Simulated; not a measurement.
# ZrSnO3 (model cell, started as cubic perovskite with Zr in the octahedra): phonons and vibrational spectra

How does ZrSnO3 (model cell, started as cubic perovskite with Zr in the octahedra) vibrate, and is this structure a minimum?

Method: DFT PBEsol, scalar-relativistic, plane waves, PAW; PAW set soft_1.

The structure was built from a prototype and need not be the compound's stable phase.

## (1) Set-up

The structure is cubic, space group Pm-3m (No. 221). Conventional cell: a = 4.155 Å, b = 4.155 Å, c = 4.155 Å, α = 90.00°, β = 90.00°, γ = 90.00°. Nearest to Sn lie 12 O at 2.94 Å. Nearest to Zr lie 6 O at 2.08 Å. Nearest to O lie 2 Zr at 2.08 Å. Farther neighbours and most contacts between anions are not listed.

## (2) Bringing the structure to rest

The cell and atoms are relaxed, since residual forces and stress would shift the frequencies.

input.yaml reads:

```yaml
crystal:
  lattice:
    - [4.1552, 0.0, 0.0]
    - [0.0, 4.1552, 0.0]
    - [0.0, 0.0, 4.1552]
  atoms:
    - { symbol: Sn, position: [0.0, 0.0, 0.0] }
    - { symbol: Zr, position: [0.5, 0.5, 0.5] }
    - { symbol: O, position: [0.5, 0.5, 0.0] }
    - { symbol: O, position: [0.5, 0.0, 0.5] }
    - { symbol: O, position: [0.0, 0.5, 0.5] }
kpoints:
  mp_grid: { grid: [6, 6, 6] }
hamiltonian:
  xc: pbesol
  pseudopotentials: { kind: paw, paw: { folder: soft_1 }, xc_functional: pbe }
scf:
  occupations: { method: gaussian, width: 0.02 }
output:
  forces: true
  stress: true
  eigenvalues: true
  write_density: true
  write_potential: true
  elf: true
  volumetric_format: npy
relax:
  adjacent_minimum: "off"
  f_tol: 0.005
  max_steps: 80
  cell: { stress_tol: 0.05 }
```

The run is started by

```sh
$ dft run input.yaml --threads 8 --pin off --max-ram 16384MiB --backend cpu --events-out ev --progress --plain --runs-dir out
```

Numbers of over 12 decimals in the logs are rounded to 6 here.

Log:

```text
Engine: dft, x86_64-unknown-linux-gnu
Pseudopotentials: kind: paw
Pseudopotential: Sn, paw, valence charge 14, recommended cutoff 420 eV (normal), soft_1/Sn.paw
Pseudopotential: Zr, paw, valence charge 12, recommended cutoff 420 eV (normal), soft_1/Zr.paw
Pseudopotential: O, paw, valence charge 6, recommended cutoff 420 eV (normal), soft_1/O.paw
Functional definition: PBEsol
  exchange = pbesol_x
  correlation = pbesol_c
Crystal: 5 atoms, lattice volume = 71.742 Å³
Basis set: ecut = 420 eV, 1365 PW (Γ), exchange–correlation on 60×60×60 points (8 copies of the dense FFT grid, shifted against one another)
Bands: 27, of which v1, the nominal top of the filled ones, is band 22 counted from 1 (21 counted from 0)
Symmetry: 48 space group operations
Space group: Pm-3m (ITA 221), of the structure as read, at distance tolerance 4.2e-5 Å
k-points: 20 of 216
Non-local potential: Sn, projectors of the file, l = 0: 2, l = 1: 2, l = 2: 2, l = 3: 1
Non-local potential: Zr, projectors of the file, l = 0: 3, l = 1: 2, l = 2: 2, l = 3: 1
Non-local potential: O, projectors of the file, l = 0: 2, l = 1: 2, l = 2: 1
PAW form: soft (Blöchl's): semilocal exchange-correlation on the pseudo side does not see the compensation charge
PAW frozen core: Sn, regenerated for the run's functional, and the local potential with it (the file was generated under x = pbe(κ = 0.804, μ = 0.219515), c = pbe(β = 0.066725))
PAW frozen core: Zr, regenerated for the run's functional, and the local potential with it (the file was generated under x = pbe(κ = 0.804, μ = 0.219515), c = pbe(β = 0.066725))
PAW frozen core: O, regenerated for the run's functional, and the local potential with it (the file was generated under x = pbe(κ = 0.804, μ = 0.219515), c = pbe(β = 0.066725))
PAW one-centre angular grid: Sn, 590 points (default); XC on 64 Gauss nodes
PAW one-centre angular grid: Zr, 590 points (default); XC on 64 Gauss nodes
PAW one-centre angular grid: O, 110 points (default); XC on 64 Gauss nodes
Initial density: superposition of atomic densities (chi_scale 0.1, normalization cell, long waves kept (reshape's long-wave potential 0.00 eV rms))
Initial wavefunctions: pseudopotential atomic-orbital guess
Functional: x = pbesol(κ = 0.804, μ = 0.123457), c = pbesol(β = 0.046)
SCF iter   1: F=—  HF=-11765.802739 eV  |F-HF|=—  |Δ(HF+E_count)|=         —  Δρ=4.99e-2  dr2=2.20e0  ethr=3.10e-3  ⟨swp⟩=6.1  Hψ=2521  notcnv=0
preconditioner: auto → Resta (q_TF=auto, 2.515 Å⁻¹)  ε∞=3.9  [insulator: Δε(μ)=2.167 eV  Ē_g=16.687 eV  σ=0.020 eV  W_gap=1.00  n_scr=18 (ndim 8)  ℏωp=28.4 eV  f_vac=0.000  D(μ)=0.00/eV (n_scr^D=0)  ε∞_Penn≈3.9]
SCF iter   2: F=—  HF=-11765.402457 eV  |F-HF|=—  |Δ(HF+E_count)|=   4.00e-1  Δρ=2.77e-2  dr2=7.64e-1  ethr=3.10e-3  ⟨swp⟩=2.0  Hψ=778  notcnv=0  defer=19
SCF iter   3: F=—  HF=-11765.192257 eV  |F-HF|=—  |Δ(HF+E_count)|=   2.10e-1  Δρ=4.39e-3  dr2=1.28e-2  ethr=1.74e-3  ⟨swp⟩=2.7  Hψ=1027  notcnv=0  defer=20
SCF iter   4: F=—  HF=-11765.188914 eV  |F-HF|=—  |Δ(HF+E_count)|=   3.34e-3  Δρ=9.73e-4  dr2=8.12e-4  ethr=2.91e-5  ⟨swp⟩=2.9  Hψ=1044  notcnv=0  defer=20
SCF iter   5: F=—  HF=-11765.189028 eV  |F-HF|=—  |Δ(HF+E_count)|=   1.15e-4  Δρ=2.67e-4  dr2=4.32e-5  ethr=1.85e-6  ⟨swp⟩=2.1  Hψ=727  notcnv=0  defer=20
SCF iter   6: F=—  HF=-11765.189069 eV  |F-HF|=—  |Δ(HF+E_count)|=   4.07e-5  Δρ=7.84e-5  dr2=2.98e-6  ethr=9.82e-8  ⟨swp⟩=2.0  Hψ=902  notcnv=0  defer=20
SCF iter   7: F=—  HF=-11765.189069 eV  |F-HF|=—  |Δ(HF+E_count)|=   1.28e-7  Δρ=1.54e-5  dr2=1.19e-7  ethr=6.78e-9  ⟨swp⟩=2.0  Hψ=880  notcnv=0  defer=20
SCF iter   8: F=-11765.189069 eV  HF=-11765.189069 eV  |F-HF|=4.58e-9  |Δ(HF+E_count)|=   8.46e-8  Δρ=3.61e-6  dr2=9.02e-9  ethr=2.27e-10  ⟨swp⟩=13.4  Hψ=3600  notcnv=0
SCF 1 converged in 8 iterations: F = -11765.189069 eV  dr2 = 9.02e-9
  greatest PAW one-centre occupation: 0.997 electrons in one spin orbital (limit 2), on the Zr atom at site 1 (counted from 0), in its partial waves of l = 0
relax step   1: F+E_penalty+E_count = -11765.18906910 eV  Δ(F+E_penalty+E_count) = +0.000e0 eV  max|allowed force component| = 1.125e-29 eV/Å  Δτ_max = 0.0000 Å  P = -3.149 GPa  Ω = 71.742 Å³  (8 SCF iters, dr2 threshold 1.00e-7 eV, accepted)
Crystal: 5 atoms, lattice volume = 69.807 Å³
Basis set: ecut = 420 eV, 1357 PW (Γ), exchange–correlation on 60×60×60 points (8 copies of the dense FFT grid, shifted against one another)
Initial density: handed on by an earlier stage of this run
Initial wavefunctions: those handed on with the density
iter 1 solved again at ethr=1.96e-5 eV; its pass at ethr=3.10e-3 eV (dr2=8.60e-3 eV) is discarded
SCF iter   1: F=—  HF=-11765.206490 eV  |F-HF|=—  |Δ(HF+E_count)|=         —  Δρ=3.46e-3  dr2=8.57e-3  ethr=1.96e-5  ⟨swp⟩=1.2  Hψ=3159  notcnv=0
preconditioner: auto → Resta (q_TF=auto, 2.526 Å⁻¹)  ε∞=4.0  [insulator: Δε(μ)=1.722 eV  Ē_g=16.652 eV  σ=0.020 eV  W_gap=1.00  n_scr=18 (ndim 8)  ℏωp=28.8 eV  f_vac=0.000  D(μ)=0.00/eV (n_scr^D=0)  ε∞_Penn≈4.0]
SCF iter   2: F=—  HF=-11765.204343 eV  |F-HF|=—  |Δ(HF+E_count)|=   2.15e-3  Δρ=1.43e-3  dr2=2.01e-3  ethr=1.95e-5  ⟨swp⟩=2.7  Hψ=859  notcnv=0
SCF iter   3: F=—  HF=-11765.203674 eV  |F-HF|=—  |Δ(HF+E_count)|=   6.68e-4  Δρ=2.67e-4  dr2=8.55e-5  ethr=4.56e-6  ⟨swp⟩=2.2  Hψ=926  notcnv=0
SCF iter   4: F=—  HF=-11765.203677 eV  |F-HF|=—  |Δ(HF+E_count)|=   2.85e-6  Δρ=5.82e-5  dr2=2.50e-6  ethr=1.94e-7  ⟨swp⟩=2.2  Hψ=804  notcnv=0
iter 5 did not close the SCF: its close was put off for the readings that it lacked (scf_convergence_deferred on its scf_iter line)
SCF iter   5: F=-11765.203678 eV  HF=-11765.203678 eV  |F-HF|=2.16e-8  |Δ(HF+E_count)|=   5.46e-7  Δρ=1.15e-5  dr2=8.14e-8  ethr=5.68e-9  ⟨swp⟩=2.4  Hψ=966  notcnv=0
SCF iter   6: F=-11765.203678 eV  HF=-11765.203678 eV  |F-HF|=5.04e-9  |Δ(HF+E_count)|=   3.70e-8  Δρ=3.71e-6  dr2=8.43e-9  ethr=1.85e-10  ⟨swp⟩=6.2  Hψ=3281  notcnv=0
SCF 2 converged in 6 iterations: F = -11765.203678 eV  dr2 = 8.43e-9
relax step   2: F+E_penalty+E_count = -11765.20367779 eV  Δ(F+E_penalty+E_count) = -1.461e-2 eV  max|allowed force component| = 3.813e-30 eV/Å  Δτ_max = 0.0000 Å  P = +1.481 GPa  Ω = 69.807 Å³  energy of the carried Pulay correction = +3.875e-3 eV  (6 SCF iters, dr2 threshold 5.00e-7 eV, accepted)
Crystal: 5 atoms, lattice volume = 70.414 Å³
iter 1 solved again at ethr=2.40e-6 eV; its pass at ethr=3.10e-3 eV (dr2=1.06e-3 eV) is discarded
SCF iter   1: F=—  HF=-11765.205425 eV  |F-HF|=—  |Δ(HF+E_count)|=         —  Δρ=1.13e-3  dr2=9.17e-4  ethr=2.40e-6  ⟨swp⟩=2.0  Hψ=3072  notcnv=0
preconditioner: auto → Resta (q_TF=auto, 2.523 Å⁻¹)  ε∞=4.0  [insulator: Δε(μ)=1.678 eV  Ē_g=16.600 eV  σ=0.020 eV  W_gap=1.00  n_scr=18 (ndim 8)  ℏωp=28.7 eV  f_vac=0.000  D(μ)=0.00/eV (n_scr^D=0)  ε∞_Penn≈4.0]
SCF iter   2: F=—  HF=-11765.205199 eV  |F-HF|=—  |Δ(HF+E_count)|=   2.26e-4  Δρ=4.63e-4  dr2=2.13e-4  ethr=2.08e-6  ⟨swp⟩=2.2  Hψ=860  notcnv=0
SCF iter   3: F=—  HF=-11765.205156 eV  |F-HF|=—  |Δ(HF+E_count)|=   4.30e-5  Δρ=8.66e-5  dr2=9.26e-6  ethr=4.84e-7  ⟨swp⟩=2.0  Hψ=765  notcnv=0
iter 4 did not close the SCF: its close was put off for the readings that it lacked (scf_convergence_deferred on its scf_iter line)
SCF iter   4: F=-11765.205154 eV  HF=-11765.205154 eV  |F-HF|=3.45e-9  |Δ(HF+E_count)|=   1.81e-6  Δρ=1.87e-5  dr2=2.56e-7  ethr=2.10e-8  ⟨swp⟩=2.2  Hψ=822  notcnv=0
iter 5 did not close the SCF: its close was put off for the readings that it lacked (scf_convergence_deferred on its scf_iter line)
SCF iter   5: F=-11765.205154 eV  HF=-11765.205154 eV  |F-HF|=1.16e-10  |Δ(HF+E_count)|=   5.24e-8  Δρ=4.08e-6  dr2=9.77e-9  ethr=5.81e-10  ⟨swp⟩=2.2  Hψ=995  notcnv=0
SCF iter   6: F=-11765.205154 eV  HF=-11765.205154 eV  |F-HF|=6.55e-11  |Δ(HF+E_count)|=   1.64e-9  Δρ=1.25e-6  dr2=1.05e-9  ethr=2.22e-11  ⟨swp⟩=5.7  Hψ=3016  notcnv=0
SCF 3 converged in 6 iterations: F = -11765.205154 eV  dr2 = 1.05e-9
relax step   3: F+E_penalty+E_count = -11765.20515400 eV  Δ(F+E_penalty+E_count) = -1.476e-3 eV  max|allowed force component| = 1.048e-29 eV/Å  Δτ_max = 0.0000 Å  P = -0.043 GPa  Ω = 70.414 Å³  energy of the carried Pulay correction = +2.647e-3 eV  (6 SCF iters, dr2 threshold 5.00e-7 eV, accepted)
[...]
relax step   4: F+E_penalty+E_count = -11765.20296063 eV  Δ(F+E_penalty+E_count) = +2.193e-3 eV  max|allowed force component| = 4.447e-30 eV/Å  Δτ_max = 0.0000 Å  P = -0.111 GPa  Ω = 70.414 Å³  stress off target by 1.11e-1 GPa  SCF on the basis re-selected at this cell (its energy is not comparable with the rows above)  (6 SCF iters)
[...]
relax step   5: F+E_penalty+E_count = -11765.20306418 eV  Δ(F+E_penalty+E_count) = -1.035e-4 eV  max|allowed force component| = 2.882e-29 eV/Å  Δτ_max = 0.0000 Å  P = -0.002 GPa  Ω = 70.370 Å³  energy of the carried Pulay correction = +8.772e-5 eV  (6 SCF iters, accepted)
iter 1 solved again at ethr=7.44e-9 eV; its pass at ethr=3.10e-3 eV (dr2=3.27e-6 eV) is discarded
SCF iter   1: F=—  HF=-11765.202933 eV  |F-HF|=—  |Δ(HF+E_count)|=         —  Δρ=8.38e-6  dr2=8.75e-9  ethr=7.44e-9  ⟨swp⟩=3.9  Hψ=4280  notcnv=0
preconditioner: auto → Resta (q_TF=auto, 2.523 Å⁻¹)  ε∞=4.0  [insulator: Δε(μ)=1.690 eV  Ē_g=16.606 eV  σ=0.020 eV  W_gap=1.00  n_scr=18 (ndim 8)  ℏωp=28.7 eV  f_vac=0.000  D(μ)=0.00/eV (n_scr^D=0)  ε∞_Penn≈4.0]
SCF iter   2: F=—  HF=-11765.202957 eV  |F-HF|=—  |Δ(HF+E_count)|=   2.40e-5  Δρ=3.48e-6  dr2=1.63e-9  ethr=1.99e-11  ⟨swp⟩=3.0  Hψ=1346  notcnv=0
SCF iter   3: F=—  HF=-11765.202957 eV  |F-HF|=—  |Δ(HF+E_count)|=  7.62e-10  Δρ=2.19e-6  dr2=6.86e-10  ethr=3.71e-12  ⟨swp⟩=1.0  Hψ=540  notcnv=0
iter 4 did not close the SCF: its close was put off for the readings that it lacked (scf_convergence_deferred on its scf_iter line)
SCF iter   4: F=-11765.202957 eV  HF=-11765.202957 eV  |F-HF|=7.28e-12  |Δ(HF+E_count)|=  5.07e-10  Δρ=1.85e-7  dr2=5.05e-12  ethr=1.56e-12  ⟨swp⟩=2.7  Hψ=986  notcnv=0
iter 5 did not close the SCF: its close was put off for the readings that it lacked (scf_convergence_deferred on its scf_iter line)
SCF iter   5: F=-11765.202957 eV  HF=-11765.202957 eV  |F-HF|=1.82e-12  |Δ(HF+E_count)|=  3.64e-12  Δρ=4.78e-8  dr2=3.69e-13  ethr=1.00e-12  ⟨swp⟩=1.0  Hψ=540  notcnv=0
iter 6 did not close the SCF: its close was put off for the readings that it lacked (scf_convergence_deferred on its scf_iter line)
SCF iter   6: F=-11765.202957 eV  HF=-11765.202957 eV  |F-HF|=1.82e-12  |Δ(HF+E_count)|=    0.00e0  Δρ=1.36e-8  dr2=3.09e-14  ethr=1.00e-12  ⟨swp⟩=1.0  Hψ=540  notcnv=0
iter 7 did not close the SCF: its close was put off for the readings that it lacked (scf_convergence_deferred on its scf_iter line)
SCF iter   7: F=-11765.202957 eV  HF=-11765.202957 eV  |F-HF|=7.28e-12  |Δ(HF+E_count)|=  3.64e-12  Δρ=5.28e-9  dr2=4.16e-15  ethr=1.00e-12  ⟨swp⟩=1.0  Hψ=540  notcnv=0
SCF iter   8: F=-11765.202957 eV  HF=-11765.202957 eV  |F-HF|=1.82e-12  |Δ(HF+E_count)|=  1.82e-12  Δρ=2.56e-9  dr2=9.63e-16  ethr=1.00e-12  ⟨swp⟩=2.4  Hψ=1602  notcnv=0
SCF 6 converged in 8 iterations: F = -11765.202957 eV  dr2 = 9.63e-16
relax step   6: F+E_penalty+E_count = -11765.20295659 eV  Δ(F+E_penalty+E_count) = +1.076e-4 eV  max|allowed force component| = 4.660e-29 eV/Å  Δτ_max = 0.0000 Å  P = -0.003 GPa  Ω = 70.370 Å³  stress off target by 3.46e-3 GPa  SCF on the basis re-selected at this cell (its energy is not comparable with the rows above)  (8 SCF iters)
basis re-selected at this cell: Δ(F+E_penalty+E_count) = +1.076e-4 eV, ΔP = -0.001 GPa vs the last step (what re-selecting the basis moved, of the pressure what is left beyond the Pulay correction that the steps carried, after the strain that the cell walked since its last selection, with what the two solves' SCF thresholds leave and, on support functions, any second-order correction that the steps lacked; it is no m [...]
SCF converged after 8 iterations
Free energy (F): -11765.202957 eV
Harris-Foulkes:  -11765.202957 eV  (|F-HF|=1.82e-12)
Internal energy: -11765.202957 eV  (E = F + TS)
E sigma→0 (E₀):  -11765.202957 eV
Fermi energy:    10.373329 eV
--- Per-component energies (eV) ---
  E_band       = -187.439887
  E_kinetic    = 986.049319
  E_local      = -2478.321729  (includes V_loc(G=0)·N_el)
  E_nonlocal   = 378.224449
  E_hartree    = 1002.658209
  E_xc         = -491.616932
  E_vxc        = -536.098920  (∫ρ·V_xc dr)
  E_paw        = -7672.442069  (= ΣΔE_a)
  E_vpaw       = -542.612063  (= ΣTr[D̂ρ^β])
  E_aug_tail   = 0.002638  (compensation charges beyond the density's cutoff)
  E_ewald      = -3490.313266
  E_core_change = 0.556424  (= ΣΔE_core)
  E_smearing   = -0.000000  (= −TS)
  E_closure    = -0.000000  (closes the sum)
  Σ components = -11765.202957   (vs F -11765.202957, Δ=0.00e0)
--- Forces (eV/Å), atoms counted from 1 ---
  atom   1  Sn     0.00000000    -0.00000000     0.00000000
  atom   2  Zr     0.00000000     0.00000000     0.00000000
  atom   3  O     -0.00000000     0.00000000     0.00000000
  atom   4  O      0.00000000     0.00000000     0.00000000
  atom   5  O     -0.00000000     0.00000000     0.00000000
  max |Σ_I F_I| component: 3.60e-29 eV/Å
--- Stress (GPa, compression-positive) ---
       -0.003461       0.000000      -0.000000
        0.000000      -0.003461       0.000000
       -0.000000       0.000000      -0.003461
  P = ⅓ Tr σ = -0.0035 GPa (-0.035 kbar)
--- Band table (eV; the first three rows and the last of 20) ---
  k-point 0: bands = [... 18 lower, 8.0805, 8.7298, 8.7298, 8.7298, 12.8078, 12.8078, 12.8078, 15.1268, ... 1 higher]
  k-point 1: bands = [... 18 lower, 7.9868, 8.1619, 8.6898, 8.6898, 12.8344, 13.3324, 13.3324, 13.9792, ... 1 higher]
  k-point 2: bands = [... 18 lower, 7.8099, 8.6763, 8.6763, 8.7115, 12.2758, 12.8890, 13.9675, 13.9675, ... 1 higher]
  k-point 19: bands = [... 18 lower, 5.5723, 9.0888, 9.0888, 9.0888, 14.4482, 14.4482, 14.4482, 16.4794, ... 1 higher]
--- Relaxed structure (4 steps of the walk, 4 accepted, 2 SCFs on fresh bases) ---
  F+E_penalty+E_count = -11765.20295659 eV   max|allowed force component| = 4.660e-29 eV/Å   (the final SCF, on the basis selected at the relaxed cell)
  cell:  # Å, volume = 70.3697 Å³
    - [4.128528, 0, 0]
    - [0, 4.128528, 0]
    - [0, 0, 4.128528]
  atoms:
    - { symbol: Sn, position: [0, 0, 0] }
    - { symbol: Zr, position: [0.500000, 0.500000, 0.500000] }
    - { symbol: O, position: [0.500000, 0.500000, 0] }
    - { symbol: O, position: [0.500000, 0, 0.500000] }
    - { symbol: O, position: [0, 0.500000, 0.500000] }
```

Wall time 2.5 s (8 threads of Intel Xeon 6975P-C (Granite Rapids), shared host); peak memory 0.52 GiB.

Step by step:

```tsv
step	energy less that of the first step (eV)	largest force component (eV/Å)	pressure (GPa)	volume (Å³)
1	0.0000	0.0000	-3.15	71.74
2	-0.0146	0.0000	1.48	69.81
3	-0.0161	0.0000	-0.04	70.41
4*	-0.0139	0.0000	-0.11	70.41
5	-0.0140	0.0000	0.00	70.37
6*	-0.0139	0.0000	0.00	70.37
```

Relaxation steps marked * repeat the geometry before them on a plane-wave basis chosen anew for their cell, so energy and pressure can jump there.

Forces are held to the 48 operations that the run works with; a distortion that breaks them can't arise in this run.

```tsv
conventional cell, symmetrised	before	after	change
a (Å)	4.155	4.129	-0.6 %
b (Å)	4.155	4.129	-0.6 %
c (Å)	4.155	4.129	-0.6 %
volume (Å³/atom)	14.35	14.07	-1.9 %
```

Final coordinates:

```xyz
5
Lattice="4.1285 0.0000 0.0000 0.0000 4.1285 0.0000 0.0000 0.0000 4.1285" Properties=species:S:1:pos:R:3 pbc="T T T"
Sn    0.0000    0.0000    0.0000
Zr    2.0643    2.0643    2.0643
O     2.0643    2.0643    0.0000
O     2.0643    0.0000    2.0643
O     0.0000    2.0643    2.0643
```

Numbers from this step:

```
pressure           : -0.003461 GPa
gap on the k-mesh  : 1.690 eV
volume per atom    : 14.07 Å³
direct gap on mesh : 1.690 eV
```

Electrostatic potential energy in the ac plane at fractional y = 0.500, with atoms of Zr and O within 0.2 Å of it. With pseudopotentials it is smooth inside the atoms' cores, unlike the true potential.

Values in eV, 14 rows by 14 columns, each cell a mean:
```
 14  14  14  14  11  -9 -27 -31 -22  -2  14  14  14  14
 14  14  14  14  13   5 -13 -18  -7   8  14  14  14  14
 14  14  14  13  11   8   5   4   7   9  12  13  14  14
 14  14  13  11   7   1  -7  -9  -4   3   9  12  14  14
 -6   1  10   8  -3 -19 -34 -37 -30 -15   3   9   8  -2
-26 -20   2   5 -13 -34 -46 -47 -43 -30  -4   7  -7 -22
-38 -28  -7   2 -20 -41 -48 -48 -47 -37  -9   4 -18 -31
-32 -25  -3   4 -17 -38 -48 -48 -46 -34  -7   5 -13 -27
-14  -5   9   7  -6 -24 -38 -41 -34 -19   1   8   5  -9
 10  12  12  10   4  -6 -17 -20 -13  -3   7  11  13  11
 14  14  14  13  10   7   4   2   5   8  11  13  14  14
 14  14  14  14  12   9  -3  -7   2  10  13  14  14  14
 14  14  14  14  12  -5 -25 -28 -20   1  14  14  14  14
 14  14  14  14  10 -14 -32 -38 -26  -6  14  14  14  14
```
Columns run along a (4.1 Å; values clipped at the 3rd and 97th percentile), rows up along c (4.1 Å). Atoms in or near the plane, at fractional coordinates: Zr at (0.50, 0.50), O at (0.50, 0.00), O at (0.00, 0.50).

Valence density in the ac plane at fractional y = 0.500, with atoms of Zr and O within 0.2 Å of it. It is the smooth field of the valence electrons, not physical close to the nuclei.

Values in e/Å³, 14 rows by 14 columns, each cell a mean:
```
0.0 0.0 0.1 0.2 0.6 1.8 4.8 6.0 3.6 1.3 0.3 0.1 0.1 0.0
0.1 0.1 0.1 0.1 0.4 1.0 2.3 2.8 1.7 0.8 0.2 0.1 0.1 0.1
0.1 0.1 0.1 0.1 0.2 0.4 0.8 0.9 0.6 0.4 0.2 0.1 0.1 0.1
0.4 0.3 0.2 0.2 0.2 0.4 0.8 0.9 0.7 0.4 0.2 0.2 0.2 0.3
1.6 1.2 0.5 0.3 0.5 1.2 2.4 2.7 2.0 1.0 0.4 0.4 0.8 1.3
4.5 3.1 1.1 0.6 1.0 2.4 3.9 4.1 3.5 2.0 0.7 0.6 1.7 3.6
7.6 5.2 1.7 0.8 1.4 3.2 4.2 3.9 4.1 2.7 0.9 0.9 2.8 6.0
6.1 4.2 1.4 0.7 1.2 2.9 4.2 4.2 3.9 2.4 0.8 0.8 2.3 4.8
2.2 1.5 0.7 0.4 0.6 1.5 2.9 3.2 2.4 1.2 0.4 0.4 1.0 1.8
0.7 0.5 0.3 0.2 0.3 0.6 1.2 1.4 1.0 0.5 0.2 0.2 0.4 0.6
0.2 0.2 0.1 0.1 0.2 0.4 0.7 0.8 0.6 0.3 0.2 0.1 0.1 0.2
0.1 0.1 0.1 0.1 0.3 0.7 1.4 1.7 1.1 0.5 0.2 0.1 0.1 0.1
0.0 0.0 0.1 0.2 0.5 1.5 4.2 5.2 3.1 1.2 0.3 0.1 0.1 0.0
0.0 0.0 0.1 0.2 0.7 2.2 6.1 7.6 4.5 1.6 0.4 0.1 0.1 0.0
```
Columns run along a (4.1 Å), rows up along c (4.1 Å). Atoms in or near the plane, at fractional coordinates: Zr at (0.50, 0.50), O at (0.50, 0.00), O at (0.00, 0.50).

ELF in the ac plane at fractional y = 0.500, with atoms of Zr and O within 0.2 Å of it. It is the smooth field of the valence electrons, not physical close to the nuclei.

Ten even steps from '_' (0.03) to '@' (0.82), each cell a mean:
```
______--%%@@%%##@@@@**::____
______::**@@@@@@@@%%==..____
--::____::==++++++--..__..::
##**--..__..----::..__..==**
@@@@##::::**@@@@%%++..--%%@@
%%@@%%--==@@%%##@@%%::++@@@@
==%%@@==**@@++::##@@--++@@##
**@@@@--++@@**++%%@@--++@@%%
@@@@##::--##@@@@@@**..==@@@@
%%%%++....--++**==::__::**%%
==--..__..::--==--::..__::--
______..++##@@@@%%##--______
______--%%@@@@%%@@@@**::____
______==%%@@**==%%@@##--____
```
Columns run along a (4.1 Å), rows up along c (4.1 Å). Atoms in or near the plane, at fractional coordinates: Zr at (0.50, 0.50), O at (0.50, 0.00), O at (0.00, 0.50).

In this step the volume went from 14.35 to 14.07 Å³/atom.

(Part 1 of 3 ends here.)

[Logs are printed without paths, hosts, clocks, repeated set-up lines and the standing remarks that a program may print on its own settings, such as how far it seeks lower states.]

[Hosts, paths, dates, database ids (printed as entryN), source tags and the programs' standing remarks are cut or masked in the printed files.]
